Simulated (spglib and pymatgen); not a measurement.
## BaSn in Cmcm

Space group Cmcm (No. 63); a = 5.3661 Å, b = 12.7258 Å, c = 4.7151 Å, α = 90.00°, β = 90.00°, γ = 90.00°

```tsv
atom	site	symmetry	x	y	z
Ba	4c	m2m	0.0000	0.1356	0.7500
Sn	4c	m2m	0.0000	0.5721	0.2500
```

### Question
What layers does a cut along (001) meet, and what is the surface unit cell?

### Answer
Surface mesh 5.366 Å × 6.905 Å, angle 112.9°, area 34.14 Å². The stacking repeats (up to a lateral shift) every 4.715 Å. Layers (atoms within 0.1 Å grouped), per mesh:

| layer | height (Å) | atoms | gap to next (Å) |
|---|---|---|---|
| 1 | 0.00 | Ba Sn | 2.36 |
| 2 | 2.36 | Ba Sn | 2.36 |

Structure: Materials Project mp-872, relaxed with DFT. Worked out with spglib and pymatgen to 0.01 Å.
